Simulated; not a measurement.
Defect migration in LiAl3 (Pm-3m): Al vacancy, neutral cell. Computed with PBE, PAW (plane waves to 420 eV).

The input (the listed images of the starting path are left out):

Input for a build of the program from before 0.2:
```yaml
crystal:
  lattice:
    - [8.05193826, 0.0, 0.0]
    - [0.0, 8.05193826, 0.0]
    - [0.0, 0.0, 8.05193826]
  atoms:
    - { symbol: Li, position: [0.00729993, 0.0087432, 0.00173832] }
    - { symbol: Li, position: [0.00285388, 0.00399748, 0.50208968] }
    - { symbol: Li, position: [0.00690823, 0.49242498, 0.00179676] }
    - { symbol: Li, position: [0.00271499, 0.49700218, 0.50188589] }
    - { symbol: Li, position: [0.49164257, 0.00828057, 0.00185602] }
    - { symbol: Li, position: [0.4956935, 0.00393757, 0.50169239] }
    - { symbol: Li, position: [0.49120984, 0.49272502, 0.00169651] }
    - { symbol: Li, position: [0.49570685, 0.49684075, 0.50196467] }
    - { symbol: Al, position: [0.24933045, 0.25045374, 0.50172694] }
    - { symbol: Al, position: [0.24933247, 0.75046026, 0.00185706] }
    - { symbol: Al, position: [0.24921291, 0.75037107, 0.50177899] }
    - { symbol: Al, position: [0.74929777, 0.25057666, 0.00178038] }
    - { symbol: Al, position: [0.74919977, 0.2505687, 0.50163535] }
    - { symbol: Al, position: [0.74936219, 0.75064452, 0.00174769] }
    - { symbol: Al, position: [0.74923269, 0.75055855, 0.50175747] }
    - { symbol: Al, position: [0.00423873, 0.2504661, 0.25048526] }
    - { symbol: Al, position: [0.00452861, 0.25055716, 0.75314581] }
    - { symbol: Al, position: [0.00252087, 0.75042459, 0.25121657] }
    - { symbol: Al, position: [0.0025273, 0.75051088, 0.75254822] }
    - { symbol: Al, position: [0.49407019, 0.25062368, 0.2501925] }
    - { symbol: Al, position: [0.49398971, 0.25053392, 0.75335406] }
    - { symbol: Al, position: [0.49603465, 0.75028405, 0.25120585] }
    - { symbol: Al, position: [0.49609548, 0.75060594, 0.75240342] }
    - { symbol: Al, position: [0.24939599, 0.00553105, 0.25042529] }
    - { symbol: Al, position: [0.24934516, 0.00563716, 0.75330054] }
    - { symbol: Al, position: [0.24927845, 0.49492828, 0.25014708] }
    - { symbol: Al, position: [0.24910751, 0.49529012, 0.75339791] }
    - { symbol: Al, position: [0.74930548, 0.00343984, 0.25106962] }
    - { symbol: Al, position: [0.74938528, 0.0038902, 0.75222754] }
    - { symbol: Al, position: [0.74929643, 0.49749935, 0.25109547] }
    - { symbol: Al, position: [0.74934554, 0.49740203, 0.75240963] }
  symmetry: { detect: false }
basis:
  ecutwfc: 420
  ecutrho_ratio: 4
  xc_grid: 2
kpoints:
  mp_grid: { grid: [2, 2, 2], shift: [0.5, 0.5, 0.5] }
hamiltonian:
  xc: pbe
  dispersion: none
  pseudopotentials: { kind: paw }
scf:
  occupations: { method: fermi_dirac, width: 0.1 }
  n_bands: 65
  lower_state_search: "off"
neb:
  images: 5
  f_tol: 0.05
  max_iterations: 50
  parallel_images: "off"
  order_check: false
  initial_path:
    images:
      # ...
  final_atoms:
    - { symbol: Li, position: [0.00012101, 0.00415891, -0.00244949] }
    - { symbol: Li, position: [0.00004223, 0.00399748, 0.50455865] }
    - { symbol: Li, position: [-0.00015127, 0.49706209, -0.00246284] }
    - { symbol: Li, position: [0.00024602, 0.49700218, 0.50469754] }
    - { symbol: Li, position: [0.49985285, 0.00827464, -0.0069465] }
    - { symbol: Li, position: [0.4999531, 0.00857468, 0.50875189] }
    - { symbol: Li, position: [0.50001236, 0.49271909, -0.00651377] }
    - { symbol: Li, position: [0.49989466, 0.49225646, 0.50914359] }
    - { symbol: Al, position: [0.25130215, 0.2504425, 0.50637227] }
    - { symbol: Al, position: [0.25055976, 0.75039372, -0.00206086] }
    - { symbol: Al, position: [0.25070456, 0.75048878, 0.50437096] }
    - { symbol: Al, position: [0.74834884, 0.25037598, -0.00408615] }
    - { symbol: Al, position: [0.7486416, 0.25053356, 0.50608239] }
    - { symbol: Al, position: [0.74936219, 0.75071561, -0.00212169] }
    - { symbol: Al, position: [0.74937291, 0.75057507, 0.50436453] }
    - { symbol: Al, position: [-0.00020831, 0.25043096, 0.25104343] }
    - { symbol: Al, position: [-0.00011672, 0.25054592, 0.75117411] }
    - { symbol: Al, position: [-0.00008619, 0.75044111, 0.25107635] }
    - { symbol: Al, position: [-0.00006467, 0.75062859, 0.75105657] }
    - { symbol: Al, position: [0.49993672, 0.250423, 0.25114143] }
    - { symbol: Al, position: [0.2515104, 0.25046574, 0.99583337] }
    - { symbol: Al, position: [0.49990403, 0.75035514, 0.25120585] }
    - { symbol: Al, position: [0.5000134, 0.7505394, 0.75117613] }
    - { symbol: Al, position: [0.25056597, 0.00359763, 0.2511892] }
    - { symbol: Al, position: [0.25155425, 0.00570954, 0.75095117] }
    - { symbol: Al, position: [0.25038388, 0.49710946, 0.25122894] }
    - { symbol: Al, position: [0.25145688, 0.4953625, 0.75118882] }
    - { symbol: Al, position: [0.74925181, 0.00350031, 0.25114009] }
    - { symbol: Al, position: [0.74830342, 0.00607138, 0.75112211] }
    - { symbol: Al, position: [0.74922596, 0.49755982, 0.25114914] }
    - { symbol: Al, position: [0.74858163, 0.49546861, 0.75123965] }
output:
  forces: true
```

What the program printed (shortened: later set-up and iteration lines, positions, band rows cut):

```
WARN dft: RAYON_NUM_THREADS=4 ignored (pool sized by the plan → 4); use --threads N
Pseudopotentials: kind: paw
Pseudopotential: Li, paw, valence charge 3
Pseudopotential: Al, paw, valence charge 3
Functional definition: PBE
NEB image 0
Crystal: 31 atoms, lattice volume = 522.037 Å³
Basis set: ecut = 420 eV, 10251 PW (Γ), exchange–correlation on 108×108×108 points (8 copies of the dense FFT grid, shifted against one another)
Bands: 65, of which v1, the nominal top of the filled ones, is band 47 counted from 1 (46 counted from 0)
Symmetry: 1 space group operations
k-points: 4 of 8 (time reversal used)
Initial density: superposition of atomic densities (neutral atoms: chi_scale 0, normalization atom), corrected by the library's trained network
Initial wavefunctions: pseudopotential atomic-orbital guess
Eigensolver: davidson
Functional: x = pbe(κ = 0.804, μ = 0.2195149727645171), c = pbe(β = 0.06672455060314922)
SCF iter   1: F=—  HF=-14003.872988 eV  |F-HF|=—  |Δ(HF+E_count)|=         —  Δρ=3.08e-3  dr2=2.97e-1  ethr=1.77e-3  ⟨swp⟩=13.0  Hψ=1711  notcnv=0
all-band conjugate gradients solve this SCF's bands
preconditioner: auto → Resta (q_TF=auto, 2.047 Å⁻¹)
SCF iter   2: F=—  HF=-14003.824728 eV  |F-HF|=—  |Δ(HF+E_count)|=   4.83e-2  Δρ=1.53e-3  dr2=4.59e-2  ethr=3.19e-4  ⟨swp⟩=2.0  Hψ=304  notcnv=0
SCF iter   3: F=—  HF=-14003.816008 eV  |F-HF|=—  |Δ(HF+E_count)|=   8.72e-3  Δρ=3.87e-4  dr2=1.58e-3  ethr=4.94e-5  ⟨swp⟩=3.0  Hψ=412  notcnv=0
SCF iter   4: F=—  HF=-14003.815723 eV  |F-HF|=—  |Δ(HF+E_count)|=   2.85e-4  Δρ=7.15e-5  dr2=1.34e-4  ethr=1.70e-6  ⟨swp⟩=2.0  Hψ=395  notcnv=0
SCF iter   5: F=—  HF=-14003.815705 eV  |F-HF|=—  |Δ(HF+E_count)|=   1.83e-5  Δρ=1.65e-5  dr2=3.77e-6  ethr=1.44e-7  ⟨swp⟩=2.0  Hψ=333  notcnv=0
SCF iter   6: F=—  HF=-14003.815696 eV  |F-HF|=—  |Δ(HF+E_count)|=   8.79e-6  Δρ=5.90e-6  dr2=5.79e-7  ethr=4.06e-9  ⟨swp⟩=2.0  Hψ=468  notcnv=0
SCF iter   7: F=-14003.815696 eV  HF=-14003.815696 eV  |F-HF|=5.17e-9  |Δ(HF+E_count)|=   6.44e-8  Δρ=9.57e-7  dr2=1.19e-8  ethr=1.08e-10  ⟨swp⟩=5.0  Hψ=799  notcnv=0
SCF 1 converged in 7 iterations: F = -14003.815696 eV  dr2 = 1.19e-8
NSCF: frozen V_eff on 4 k-points
the band table was solved once a step of the walk had ended and its energy, with any forces and stress, was formed, with the checks that follow a solve (998 …
SCF 2 converged in 7 iterations: F = -14003.815696 eV  dr2 = 1.20e-8
NSCF: frozen V_eff on 4 k-points
the band table was solved once a step of the walk had ended and its energy, with any forces and stress, was formed, with the checks that follow a solve (969 …
NEB end point (image 0): max|allowed force component| = 1.053e-2 eV/Å (the criterion of neb.relax_end_points is 1.000e-2)
NEB end point (image 6): max|allowed force component| = 1.053e-2 eV/Å (the criterion of neb.relax_end_points is 1.000e-2)
SCF 3 converged in 7 iterations: F = -14003.663324 eV  dr2 = 2.20e-8
SCF 4 converged in 7 iterations: F = -14003.354760 eV  dr2 = 3.14e-8
SCF 5 converged in 7 iterations: F = -14003.193662 eV  dr2 = 3.29e-8
SCF 6 converged in 7 iterations: F = -14003.381607 eV  dr2 = 3.20e-8
SCF 7 converged in 7 iterations: F = -14003.685534 eV  dr2 = 2.17e-8
NEB iter   1: max|band force component| = 3.176e-1 eV/Å  barrier→ = 0.6220 eV  barrier← = 0.6220 eV  CI = image 3  Δτ_max = 0.0754 Å  (49 SCF iters)
density extrapolation: transplant  |δρ|_rms = 1.853e-2 e/Å³  SAD shift = 2.655e-2 e/Å³
SCF 8 converged in 6 iterations: F = -14003.653632 eV  dr2 = 1.29e-8
density extrapolation: transplant  |δρ|_rms = 1.860e-2 e/Å³  SAD shift = 2.385e-2 e/Å³
SCF 9 converged in 6 iterations: F = -14003.358249 eV  dr2 = 1.24e-8
density extrapolation: transplant  |δρ|_rms = 1.864e-2 e/Å³  SAD shift = 2.925e-2 e/Å³
SCF 10 converged in 6 iterations: F = -14003.217820 eV  dr2 = 2.77e-8
density extrapolation: transplant  |δρ|_rms = 1.859e-2 e/Å³  SAD shift = 2.333e-2 e/Å³
SCF 11 converged in 6 iterations: F = -14003.357773 eV  dr2 = 2.00e-8
density extrapolation: transplant  |δρ|_rms = 1.853e-2 e/Å³  SAD shift = 2.392e-2 e/Å³
SCF 12 converged in 6 iterations: F = -14003.653600 eV  dr2 = 1.06e-8
NEB iter   2: max|band force component| = 7.806e-2 eV/Å  barrier→ = 0.5979 eV  barrier← = 0.5979 eV  CI = image 3  Δτ_max = 0.0176 Å  (30 SCF iters)
density extrapolation: transplant  |δρ|_rms = 1.853e-2 e/Å³  SAD shift = 9.296e-3 e/Å³
SCF 13 converged in 6 iterations: F = -14003.655244 eV  dr2 = 8.46e-9
density extrapolation: transplant  |δρ|_rms = 1.863e-2 e/Å³  SAD shift = 1.063e-2 e/Å³
SCF 14 converged in 6 iterations: F = -14003.361233 eV  dr2 = 1.40e-8
density extrapolation: transplant  |δρ|_rms = 1.868e-2 e/Å³  SAD shift = 1.159e-2 e/Å³
SCF 15 converged in 6 iterations: F = -14003.222663 eV  dr2 = 1.54e-8
density extrapolation: transplant  |δρ|_rms = 1.863e-2 e/Å³  SAD shift = 1.044e-2 e/Å³
SCF 16 converged in 6 iterations: F = -14003.361404 eV  dr2 = 1.25e-8
density extrapolation: transplant  |δρ|_rms = 1.853e-2 e/Å³  SAD shift = 8.057e-3 e/Å³
SCF 17 converged in 5 iterations: F = -14003.655318 eV  dr2 = 9.31e-8
NSCF: frozen V_eff on 4 k-points
the band table was solved once a step of the walk had ended and its energy, with any forces and stress, was formed, with the checks that follow a solve (861 …
NSCF: frozen V_eff on 4 k-points
the band table was solved once a step of the walk had ended and its energy, with any forces and stress, was formed, with the checks that follow a solve (868 …
NSCF: frozen V_eff on 4 k-points
the band table was solved once a step of the walk had ended and its energy, with any forces and stress, was formed, with the checks that follow a solve (852 …
NSCF: frozen V_eff on 4 k-points
the band table was solved once a step of the walk had ended and its energy, with any forces and stress, was formed, with the checks that follow a solve (845 …
NSCF: frozen V_eff on 4 k-points
the band table was solved once a step of the walk had ended and its energy, with any forces and stress, was formed, with the checks that follow a solve (1142 …
NEB iter   3: max|band force component| = 1.153e-2 eV/Å  barrier→ = 0.5930 eV  barrier← = 0.5930 eV  CI = image 3  Δτ_max = 0.0000 Å  (29 SCF iters)
SCF converged after 6 iterations
Free energy (F): -14003.222663 eV
Harris-Foulkes:  -14003.222663 eV  (|F-HF|=1.26e-8)
Internal energy: -14002.947616 eV  (E = F + TS)
E sigma→0 (E₀):  -14003.085140 eV
Entropy (-TS):   -0.275047 eV (-8.872 meV/atom)
Fermi energy:    6.193108 eV
--- Per-component energies (eV) ---
  E_band       = -478.599848
  E_kinetic    = 677.701262
  E_local      = -823.912917  (includes V_loc(G=0)·N_el)
  E_nonlocal   = -21.417184
  E_hartree    = 319.169911
  E_xc         = -989.046973
  E_vxc        = -762.471055  (∫ρ·V_xc dr)
  E_paw        = -10918.035650  (= ΣΔE_a)
  E_vpaw       = -186.839799  (= ΣTr[D̂ρ^β])
  E_aug_tail   = 0.000057  (compensation charges beyond the density's cutoff)
  E_ewald      = -2247.406123
  E_smearing   = -0.275047  (= −TS)
  E_closure    = 0.000000  (closes the sum)
  Σ components = -14003.222663   (vs F -14003.222663, Δ=0.00e0)
  [band-id]    e_kinetic+e_local+e_nonlocal+2·e_hartree+e_vxc+e_vpaw+e_augmentation_tail = -478.599814   (vs E_band -478.599848, Δ=3.45e-5)
--- Forces (eV/Å), atoms counted from 1 ---
  atom   1  Li    -0.00402823     0.00066458     0.00238413
  atom   2  Li     0.00235151     0.00100978     0.00180843
  atom   3  Li    -0.00461970    -0.00063788     0.00259657
  atom   4  Li     0.00117355    -0.00079675     0.00081560
  atom   5  Li     0.00416483     0.00512787     0.00303423
  atom   6  Li     0.00258733     0.00264760    -0.00069820
  atom   7  Li     0.00516499    -0.00560784     0.00448736
  atom   8  Li     0.00198521    -0.00205671    -0.00312175
  atom   9  Al    -0.00472665     0.00163711    -0.00551732
  atom  10  Al     0.00237187     0.00006256     0.00250693
  atom  11  Al    -0.00109131    -0.00047449    -0.00307297
  atom  12  Al    -0.00199078     0.00161550     0.00107804
  atom  13  Al    -0.00256729     0.00279648     0.00201887
  atom  14  Al    -0.00102823    -0.00054453     0.00553424
  atom  15  Al    -0.00189140     0.00124079    -0.00173609
  atom  16  Al     0.00259378    -0.00035061    -0.00376867
  atom  17  Al     0.00035818     0.00024370    -0.00257585
  atom  18  Al    -0.00384678     0.00127830    -0.00271120
  atom  19  Al    -0.00312227    -0.00053065    -0.00197722
  atom  20  Al     0.00219431     0.00000615    -0.00151748
  atom  21  Al    -0.00558923     0.00140723    -0.00484685
  atom  22  Al     0.00417604    -0.00045178    -0.00064213
  atom  23  Al     0.00355804    -0.00025243     0.00223167
  atom  24  Al    -0.00399613     0.00441031     0.00268517
  atom  25  Al    -0.00163088     0.00967184     0.00135933
  atom  26  Al    -0.00255563    -0.00593707     0.00336714
  atom  27  Al    -0.00023595    -0.01152631     0.00083324
  atom  28  Al     0.00220998     0.00494468     0.00066577
  atom  29  Al     0.00307500     0.00072258    -0.00287453
  atom  30  Al     0.00107042    -0.00473932     0.00050200
  atom  31  Al     0.00387993    -0.00557611    -0.00285121
  max |Σ_I F_I| component: 5.49e-6 eV/Å
--- Band table (eV) ---
  band table: 65 of 65 bands, residual norms ≤ 1.0e-3 eV
--- NEB band (7 images, 3 band iterations, 108 SCF iterations) ---
  forward barrier  = 0.593033 eV
  backward barrier = 0.593033 eV
  lagrangian_above_aufbau_ev (what the smearing adds, to first order; not taken off the barriers): saddle image -0.199731 eV, end points -0.174470 and -0.174470 eV
  climbing image's point = of an order that was not read
  energies are F+E_penalty+E_count in eV, relative to image 0
  image     s (Å)  Δ vs image 0  max|band force component| (eV/Å)
      0    0.0000      0.000000                                 —
      1    0.4941      0.160452                          7.739e-3
      2    0.9882      0.454463                          8.799e-3
  *   3    1.4823      0.593033                          1.153e-2
      4    1.9764      0.454291                          6.112e-3
      5    2.4705      0.160378                          6.596e-3
      6    2.9645     -0.000000                                 —
  climbing-image geometry (image 3):
  cell:  # Å, volume = 522.0370 Å³
    - [8.05193826, 0.0, 0.0]
    - [0.0, 8.05193826, 0.0]
    - [0.0, 0.0, 8.05193826]
```
